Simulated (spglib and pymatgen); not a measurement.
# KCeF$_{4}$ in Pnma

Space group Pnma (No. 62); a = 6.2885 Å, b = 3.7634 Å, c = 15.5975 Å, α = β = γ = 90.00°

```csv
atom,site,symmetry,x,y,z
K,4c,.m.,0.2225,0.2500,0.7021
Ce,4c,.m.,0.2514,0.2500,0.4381
F,4c,.m.,0.1366,0.2500,0.0370
F,4c,.m.,0.0076,0.2500,0.5596
F,4c,.m.,0.1008,0.2500,0.8628
F,4c,.m.,0.0882,0.2500,0.3053
```

**Question.** List all atoms of the conventional cell.

**Answer.** 24 atoms, in fractional coordinates:

```csv
atom,x,y,z
K,0.2225,0.2500,0.7021
K,0.2775,0.7500,0.2021
K,0.7225,0.2500,0.7979
K,0.7775,0.7500,0.2979
Ce,0.2486,0.7500,0.9381
Ce,0.2514,0.2500,0.4381
Ce,0.7486,0.7500,0.5619
Ce,0.7514,0.2500,0.0619
F,0.1366,0.2500,0.0370
F,0.3634,0.7500,0.5370
F,0.6366,0.2500,0.4630
F,0.8634,0.7500,0.9630
F,0.0076,0.2500,0.5596
F,0.4924,0.7500,0.0596
F,0.5076,0.2500,0.9404
F,0.9924,0.7500,0.4404
F,0.1008,0.2500,0.8628
F,0.3992,0.7500,0.3628
F,0.6008,0.2500,0.6372
F,0.8992,0.7500,0.1372
F,0.0882,0.2500,0.3053
F,0.4118,0.7500,0.8053
F,0.5882,0.2500,0.1947
F,0.9118,0.7500,0.6947
```

Coordinates from mp-504644 of the Materials Project (computed, not measured). By spglib and pymatgen, symprec 0.01 Å.
